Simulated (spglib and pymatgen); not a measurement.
## GdMoC2 in Pnma

Space group Pnma (No. 62); a = 5.7275 Å, b = 3.4434 Å, c = 10.8195 Å, α = β = γ = 90.00°

```
atom  site  symmetry       x       y       z
----  ----  --------  ------  ------  ------
Gd      4c       .m.  0.0850  0.2500  0.1385
Mo      4c       .m.  0.0936  0.7500  0.3913
C       4c       .m.  0.1585  0.2500  0.7521
C       4c       .m.  0.2186  0.2500  0.4813
```

### Question
Describe the stacking of atomic layers parallel to (001) and the surface mesh of an ideal cut.

### Answer
Surface mesh 3.443 Å × 5.727 Å, angle 90.0°, area 19.72 Å². The stacking repeats (up to a lateral shift) every 10.820 Å. Layers (atoms within 0.1 Å grouped), per mesh:

```
layer  height (Å)  atoms  gap to next (Å)
-----  ----------  -----  ---------------
1            0.00     Gd             0.32
2            0.32     Mo             0.97
3            1.30      C             0.40
4            1.70      C             0.97
5            2.67     Mo             0.32
6            3.00     Gd             1.21
7            4.20     C2             1.21
8            5.41     Gd             0.32
9            5.73     Mo             0.97
10           6.71      C             0.40
11           7.11      C             0.97
12           8.08     Mo             0.32
13           8.41     Gd             1.21
14           9.61     C2             1.21
```

Coordinates from mp-1106263 of the Materials Project (computed, not measured). Analysis: spglib and pymatgen, 0.01 Å.
